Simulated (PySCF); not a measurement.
Gas-phase reaction: InBr₃ + 3 H₂ = InH₃ + 3 HBr

Energies from PySCF, thermal terms from the rigid-rotor harmonic-oscillator model, ideal gas at 1 bar. † marks an energy on the PBE0/def2-TZVP geometry and frequencies. MP2 and CCSD(T) freeze the core. All species are closed-shell singlets. B3LYP is the form with VWN-RPA correlation. In: scalar-relativistic def2 core potential, no spin-orbit coupling. Br: all electrons, no relativistic terms. InH₃: computed as isolated molecules; such fragments, hydroxides, amides, oligomers or adducts are transient or little studied in the gas. MP2 isn't extrapolated to the basis-set limit; its ΔH°(298 K) is 355.0 kJ in def2-SVP and 366.0 kJ in def2-TZVPP. CCSD(T) isn't extrapolated to the basis-set limit; its ΔH°(298 K) is 323.1 kJ in def2-SVP and 333.7 kJ in def2-TZVPP. The harmonic model lacks anharmonicity and excited electronic states, which grow with temperature; levels with a mode under 35 cm⁻¹ are left out. Soft modes under 120 cm⁻¹ make the harmonic entropy rough for InBr₃.

```csv
level,"ΔE electronic, kJ","ΔH°(298 K), kJ","ΔS°(298 K), J/K","ΔG°(1000 K), kJ"
B3LYP/def2-TZVP†,336,333,59,288
CCSD(T)/def2-TZVPP†,336,334,59,288
MP2/def2-SVP†,357,355,59,309
MP2/def2-TZVPP†,368,366,59,320
PBE/def2-TZVP†,337,334,59,289
PBE0/def2-QZVP†,333,331,59,285
LDA/def2-TZVP†,311,309,59,263
ωB97X-V/def2-TZVP†,342,340,59,294
```
ΔH° is lowest at LDA/def2-TZVP† and highest at MP2/def2-TZVPP†. No reference value is set beside these.
